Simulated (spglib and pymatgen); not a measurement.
This cell was written in a non-standard basis with a shifted origin.

```cif
data_Ca2O8Ti4
_chemical_formula_sum 'Ca2 O8 Ti4'
_space_group_name_H-M_alt 'P 1'
_space_group_IT_number 1
_cell_length_a 3.07767
_cell_length_b 11.37868
_cell_length_c 5.14759
_cell_angle_alpha 63.103
_cell_angle_beta 72.606
_cell_angle_gamma 82.228
loop_
_space_group_symop_operation_xyz
  'x, y, z'
loop_
_atom_site_label
_atom_site_type_symbol
_atom_site_fract_x
_atom_site_fract_y
_atom_site_fract_z
_atom_site_occupancy
Ca1 Ca 0.10389 0.04030 0.85716 1
Ca2 Ca 0.86357 0.54030 0.83780 1
O1 O 0.98373 0.29030 0.84748 1
O2 O 0.54544 0.54030 0.47406 1
O3 O 0.98373 0.79030 0.34748 1
O4 O 0.71671 0.18378 0.48804 1
O5 O 0.71671 0.89682 0.77500 1
O6 O 0.25075 0.39682 0.20692 1
O7 O 0.42202 0.04030 0.22090 1
O8 O 0.25075 0.68378 0.91996 1
Ti1 Ti 0.35961 0.22565 0.16037 1
Ti2 Ti 0.60785 0.35495 0.53459 1
Ti3 Ti 0.35961 0.85495 0.53107 1
Ti4 Ti 0.60785 0.72565 0.16389 1
```

Problem. Determine the space group and list the independent atoms.

Solution. Orthorhombic, point group mmm, Pearson symbol oS28; the primitive cell holds 14 atoms. Sites, in one of the equivalent choices of origin:

Space group Cmcm (No. 63); a = 3.0777 Å, b = 9.8244 Å, c = 10.1478 Å, α = 90.00°, β = 90.00°, γ = 90.00°

```tsv
atom	site	symmetry	x	y	z
Ca	4c	m2m	0.0000	0.3798	0.2500
Ti	8f	m..	0.0000	0.1241	0.0646
O	8f	m..	0.0000	0.2330	0.6065
O	4c	m2m	0.0000	0.0617	0.2500
O	4b	2/m..	0.0000	0.5000	0.0000
```

Structure: Materials Project mp-3463, relaxed with DFT. Worked out with spglib and pymatgen to 0.01 Å.
